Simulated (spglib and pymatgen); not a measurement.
## LaH$_{3}$(CO$_{2}$)$_{3}$ structure problem

LaH₃(CO₂)₃: trigonal, a = 10.8606 Å, b = 10.8606 Å, c = 4.1681 Å, α = 90.00°, β = 90.00°, γ = 120.00°.

Task: Give the spacings of the planes (231) and (-1 0 2) and the angle between them.

Result: d(231) = 1.916 Å, d(-1 0 2) = 2.035 Å, angle between normals 72.9°; both lie in the zone [6 -5 3].

Task: Compute d for (221) and (103) and their interplanar angle.

Result: d(221) = 2.275 Å, d(103) = 1.374 Å, angle between normals 49.8°; both lie in the zone [6 -5 -2].

Task: Compute d for (332) and (-1 3 0) and their interplanar angle.

Result: d(332) = 1.367 Å, d(-1 3 0) = 3.555 Å, angle between normals 60.4°; both lie in the zone [-3 -1 6].

Coordinates from mp-642729 of the Materials Project (computed, not measured). By spglib and pymatgen, symprec 0.01 Å.
